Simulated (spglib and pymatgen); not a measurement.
**Nb4FeTe4: a form to analyse**

```cif
data_Fe4Nb16Te16
_chemical_formula_sum 'Nb16 Fe4 Te16'
_space_group_name_H-M_alt 'Pbam'
_space_group_IT_number 55
_space_group_name_Hall '-P 2 2ab'
_cell_length_a 10.65476
_cell_length_b 18.46997
_cell_length_c 4.88880
_cell_angle_alpha 90.000
_cell_angle_beta 90.000
_cell_angle_gamma 90.000
loop_
_space_group_symop_operation_xyz
  'x, y, z'
  '-x, -y, -z'
  '-x, -y, z'
  'x, y, -z'
  'x+1/2, -y+1/2, -z'
  '-x+1/2, y+1/2, z'
  '-x+1/2, y+1/2, -z'
  'x+1/2, -y+1/2, z'
loop_
_atom_site_label
_atom_site_type_symbol
_atom_site_symmetry_multiplicity
_atom_site_Wyckoff_symbol
_atom_site_fract_x
_atom_site_fract_y
_atom_site_fract_z
_atom_site_occupancy
Nb1 Nb 4 h 0.06570 0.11920 0.50000 1
Nb2 Nb 4 h 0.29150 0.46260 0.50000 1
Nb3 Nb 4 g 0.19390 0.05850 0.00000 1
Nb4 Nb 4 g 0.39920 0.38920 0.00000 1
Fe1 Fe 4 e 0.00000 0.00000 0.24930 1
Te1 Te 4 g 0.14400 0.43520 0.00000 1
Te2 Te 4 h 0.32860 0.31020 0.50000 1
Te3 Te 4 h 0.33200 0.09960 0.50000 1
Te4 Te 4 g 0.11020 0.20510 0.00000 1
```

### Question
Which lines does a powder of this crystal give with neutron radiation (λ = 1.5401 Å)?

### Answer
Simulated powder pattern, neutron, λ = 1.5401 Å (kinematic, ideal powder, no thermal factors, coherent scattering alone; the 30 strongest lines at most, above 1 %, up to 2θ = 90°):

| 2θ (°) | I/Imax (%) | hkl |
|---|---|---|
| 9.57 | 100 | (110)+(020) |
| 25.16 | 5.1 | (211) |
| 32.60 | 9.6 | (321) |
| 34.75 | 8.7 | (251) |
| 35.43 | 19 | (161) |
| 36.72 | 12 | (002)+(430) |
| 36.80 | 7.7 | (341) |
| 38.76 | 8.0 | (411) |
| 39.70 | 4.3 | (351) |
| 40.56 | 13 | (132)+(202) |
| 41.24 | 14 | (431) |
| 41.77 | 12 | (222)+(042) |
| 42.42 | 8.6 | (271) |
| 42.63 | 6.7 | (280) |
| 44.96 | 6.0 | (530) |
| 45.24 | 6.9 | (242)+(152) |
| 49.31 | 4.3 | (550)+(342) |
| 50.63 | 5.4 | (402) |
| 51.64 | 9.8 | (352) |
| 65.30 | 6.8 | (163) |
| 69.21 | 6.2 | (433) |
| 72.49 | 4.4 | (0 12 2) |
| 73.34 | 5.1 | (4 10 2) |
| 73.37 | 9.6 | (712) |
| 75.00 | 12 | (592) |
| 78.11 | 7.5 | (004) |
| 78.26 | 6.6 | (1 13 2) |
| 78.29 | 6.5 | (682) |
| 78.92 | 4.4 | (114)+(024) |
| 80.08 | 4.6 | (2 13 2) |

The structure is the DFT-relaxed one (GGA, GGA+U or r2SCAN) of Materials Project entry mp-1198610. By spglib and pymatgen, symprec 0.01 Å.
